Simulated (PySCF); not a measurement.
Gas-phase reaction: AlH3.NH3 + NH ⇌ AlH + 2 NH3

Method: PySCF energies plus ideal-gas RRHO corrections (1 bar). † marks an energy on the PBE0/def2-TZVP geometry and frequencies. CCSD(T) freezes the core. Open shells (unrestricted): NH (multiplicity 3); the rest are closed-shell singlets. Adducts (AlH3.NH3) have no counterpoise correction, and HF, PBE, BLYP, B3LYP and PBE0 lack dispersion. AlH3.NH3: computed as isolated molecules; such fragments, hydroxides, amides, oligomers or adducts are transient or little studied in the gas. CCSD(T) isn't extrapolated to the basis-set limit.

```
level                ΔH°(298 K), kJ
-------------------  --------------
CCSD(T)/def2-TZVPP†            -152
HF/def2-TZVP†            (withheld)
PBE/def2-TZVP†           (withheld)
r2SCAN/def2-TZVP†              -124
LDA/def2-TZVP†                 -213
```

Question: What belongs in the gaps?

Answer: 
- HF/def2-TZVP†, ΔH°(298 K), kJ: -2
- PBE/def2-TZVP†, ΔH°(298 K), kJ: -180
